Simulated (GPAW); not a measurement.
Worked example: self-consistent single point of ZrC (I4mm, 2 atoms in the cell) in GPAW.

Method: PBE, GPAW PAW datasets PBE (gpaw-data 1.0.1) (plane waves; GPAW 25.7.0).

```
CELL_PARAMETERS angstrom
      0.00000     2.35705     2.35705
      2.35705     0.00000     2.35705
      2.35705     2.35705     0.00000
ATOMIC_POSITIONS crystal
  Zr 0.01061 0.01061 0.98939
  C  0.50000 0.50000 0.50000
```

Reference input (self-consistent single point, DFT PBE, plane waves, GPAW PAW datasets PBE (gpaw-data 1.0.1)): mode = pw; ecut = 900 eV; xc = PBE; kpts = 6 6 6; mesh shift (steps) = 0 0 0; occupations.name = fermi-dirac; occupations.width = 0.1 eV; nbands = -10; symmetry.symmorphic = false; symmetry.tolerance = 0.0005; maxiter = 150. This run's input differs from it in these lines:

```diff
@@ -14,3 +14,3 @@
             xc='PBE',
-            kpts={'size': (6, 6, 6), 'gamma': True},
+            kpts={'size': (10, 10, 10), 'gamma': True},
             occupations=FermiDirac(0.1),
```

Log, with long lists cut:

```
     iter     time        total  log10-change:
                         energy   eigst   dens
iter:   1 --:--:--   -20.218289
iter:   2 --:--:--   -19.619616   -1.44  -0.86
iter:   3 --:--:--   -18.384664   -1.25  -0.93
iter:   4 --:--:--   -18.392757   -2.59  -1.44
iter:   5 --:--:--   -18.399057   -2.30  -1.52
iter:   6 --:--:--   -18.397549c  -4.15  -2.39
iter:   7 --:--:--   -18.395009c  -3.09  -2.57
iter:   8 --:--:--   -18.394474c  -4.26  -2.68
iter:   9 --:--:--   -18.394473c  -5.98  -3.56
iter:  10 --:--:--   -18.394486c  -5.93  -3.57
iter:  11 --:--:--   -18.394478c  -6.33  -3.56
iter:  12 --:--:--   -18.394474c  -6.14  -3.78
iter:  13 --:--:--   -18.394474c  -7.85c -4.96c
Converged after 13 iterations.

Dipole moment: (0.000000, 0.000000, -0.860078) |e|*Ang

Energy contributions relative to reference atoms: (reference = -98921.199351)

Kinetic:        +12.490039
Potential:      -14.741578
External:        +0.000000
XC:             -16.488871
Entropy (-ST):   -0.011462
Local:           +0.351667
SIC:             +0.000000
--------------------------
Free energy:    -18.400205
Extrapolated:   -18.394474

Showing only first 2 kpts
 Kpt  Band  Eigenvalues  Occupancy
  0     6     11.07058    0.00188
  0     7     11.21423    0.00045
  0     8     11.44750    0.00004
  0     9     11.67150    0.00000

  1     6     10.38350    0.95213
  1     7     10.47210    0.54508
  1     8     11.10517    0.00133
  1     9     12.60280    0.00000

Fermi level: 10.37392

No gap
No difference between direct/indirect transitions
Energy (eV): -18.394474

Forces in eV/Ang:
  0 Zr    0.00000    0.00000   -0.32448
  1 C     0.00000   -0.00000    0.32589

Stress tensor:
     0.010424     0.000000     0.000000
     0.000000     0.010424     0.000000
     0.000000     0.000000     0.006549
Stress (GPa, Voigt): [1.6701 1.6701 1.0493 0.     0.     0.    ]
```

The run converged in 13 iterations. GPAW prints stress with tension positive. Against the reference run the free energy goes down by 3.0 meV/atom and the largest force goes from 0.299 to 0.326 eV/Å.

At such cutoffs GPAW's stress carries a finite-basis (Pulay) error, which enters relaxed cells too; its log prints stress with tension positive.

The starting cell has typed, rounded lattice constants, without a prior relaxation at this level. Its lattice was rescaled by up to half a per cent. One atom was moved a little off its site on purpose.

Cost on one core of a shared machine: roughly 50 s.
